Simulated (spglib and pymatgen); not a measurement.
```
CELL_PARAMETERS angstrom
      0.00000     2.88801     2.88801
      2.88801     0.00000     2.88801
      2.88801     2.88801     0.00000
ATOMIC_POSITIONS crystal
  Al 0.00000 0.00000 0.00000
  Cu 0.50000 0.50000 0.50000
  Cu 0.25000 0.25000 0.25000
  Cu 0.75000 0.75000 0.75000
```

### Question
Give the reciprocal lattice vectors (with 2π) and the volume of the Brillouin zone.

### Answer
rows in 1/Å:
```
-1.0878   1.0878   1.0878
 1.0878  -1.0878   1.0878
 1.0878   1.0878  -1.0878
```

Zone volume 5.149 Å⁻³.

### Question
How many irreducible k-points remain of a Γ-centred 10×10×10 mesh, with time reversal?

### Answer
47 of 1000.

Coordinates from mp-12777 of the Materials Project (computed, not measured). Analysis: spglib and pymatgen, 0.01 Å.
